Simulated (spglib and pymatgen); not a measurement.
## Cs2PdI6: one structure

```
Cs2PdI6
1.0
    0.00000     5.77468     5.77468
    5.77468     0.00000     5.77468
    5.77468     5.77468     0.00000
Cs Pd I
2 1 6
Cartesian
  8.66202   8.66202   8.66202
  2.88734   2.88734   2.88734
  0.00000   0.00000   0.00000
  8.83607   5.77468   5.77468
  2.71329   5.77468   5.77468
  5.77468   8.83607   5.77468
  5.77468   2.71329   5.77468
  5.77468   5.77468   8.83607
  5.77468   5.77468   2.71329
```

Question: Give the reciprocal lattice vectors (with 2π) and the volume of the Brillouin zone.

Answer: rows in 1/Å:
```
-0.5440   0.5440   0.5440
 0.5440  -0.5440   0.5440
 0.5440   0.5440  -0.5440
```

Zone volume 0.6441 Å⁻³.

Question: Reduce the Γ-centred 4×4×4 Monkhorst–Pack mesh by symmetry and time reversal: how many points are left?

Answer: 8 of 64.

Structure: Materials Project mp-569066, relaxed with DFT. (spglib and pymatgen; tolerance 0.01 Å.)
